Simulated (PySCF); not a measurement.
C2HO3, SMILES O=[C]C(=O)O, multiplicity 2. Atoms are numbered in the order given.

```xyz
6

O      0.0880     2.0800     0.0000
C      0.0789     0.9139     0.0000
C     -0.1037    -0.4828     0.0000
O     -1.2309    -0.9637     0.0000
O      1.0595    -1.1750     0.0000
H      0.8165    -2.1162     0.0000
```
Charge 0, spin multiplicity 2.

Geometry optimised at B3LYP-D3(BJ)/def2-SVP. The geometry has at least one imaginary mode, so it is a saddle point at that level. The isomer is the one that the SMILES or the coordinates give; other isomers of the formula were not compared. One conformer was computed; it need not be the lowest.

All values below come from PBE/pcH-1 (PySCF).

Unrestricted Kohn–Sham, ⟨S²⟩ = 0.751. Hyperfine tensors hold the contact and dipolar terms, without spin-orbit corrections.

Computed hyperfine couplings:
```
nucleus    A(iso) (MHz)  A(iso) (G)  dipolar principal values (MHz)
---------  ------------  ----------  ------------------------------
17O no. 1         -11.1        -4.0               -89.8, 43.7, 46.0
13C no. 2          10.8         3.8              -41.4, -36.3, 77.7
13C no. 3         -18.3        -6.5               -13.0, -9.6, 22.6
17O no. 4          -9.4        -3.4               -76.6, 37.7, 38.9
17O no. 5           0.3         0.1               -22.0, 10.3, 11.6
1H no. 6           -6.0        -2.1                 -4.1, -3.9, 8.0
```

And the g tensor (effective nuclear charges for spin-orbit coupling, GIAO)? (The exact figures need the calculation; the answer reports its results.)

principal values 1.9943, 2.0020, 2.0059; isotropic 2.0007.
